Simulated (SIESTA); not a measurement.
SIESTA 5.4.2, DFT, PBE, numerical atomic orbitals DZP, PseudoDojo PBE standard norm-conserving (rewritten from UPF to PSML): AlH3, long cell, atoms displaced (from the phase in space group 227, mp-1106356) (H36Al12), 48 atoms. Basis and mesh were picked for this test and aren't claimed converged.

| Item | Result |
|---|---|
| cell | 6.35, 6.35, 19.05 Å; 60, 60, 60° |
| distance to the nearest atom | 1.64 to 1.73 Å |
| task | md |
| k mesh | 4×4×1 |
| PAO.BasisSize | DZP |
| PAO.EnergyShift | 0.01 Ry |
| MeshCutoff | 300 Ry |
| ElectronicTemperature | 300 K |
| MaxSCFIterations | 200 |
| SCF.Mixer.Method | Pulay |
| SCF.Mixer.History | 6 |
| SCF.DM.Tolerance | 0.0001 |
| Diag.ParallelOverK | true |
| MD.TypeOfRun | Verlet |
| MD.InitialTimeStep | 1 |
| MD.FinalTimeStep | 6 |
| MD.LengthTimeStep | 1 fs |
| MD.InitialTemperature | 0 K |
| SolutionMethod | diagon (default) |
| Diag.Algorithm | Divide-and-Conquer (default) |
| SCF.Mix | Hamiltonian (default) |
| SCF.H.Tolerance | 0.001 eV (default) |
| SCF.Mixer.Variant | stable (default) |
| k-points | 11 |
| basis orbitals | 336 |
| electrons | 72 |
| real-space mesh | 60×60×180 |

One run each.

All on 2 ranks. Base settings, kept where nothing else is said: SCF.Mixer.Weight = 0.25, DM.History.Depth = 1 (default), DM.AllowReuse = true (default). The settings tried:
- DM.History.Depth = 2
- DM.AllowReuse = false
- DM.History.Depth = 3
- DM.History.Depth = 0
- the base settings
- SCF.Mixer.Weight = 0.4
- DM.History.Depth = 4

Predict which of these converge in the fewest SCF iterations (all steps, the first included).

Fewest SCF iterations (all steps, the first included), with those close behind: DM.History.Depth = 4 (26); DM.History.Depth = 2 (27); DM.History.Depth = 3 (28). Most among those that reach the base run's result: DM.AllowReuse = false (54). All converged.

| setting | SCF iterations (all steps, the first included) | end |
|---|---|---|
| DM.History.Depth = 4 | 26 | converged |
| DM.History.Depth = 2 | 27 | converged |
| DM.History.Depth = 3 | 28 | converged |
| SCF.Mixer.Weight = 0.4 | 30 | converged |
| the base settings | 32 | converged |
| DM.History.Depth = 0 | 32 | converged |
| DM.AllowReuse = false | 54 | converged |
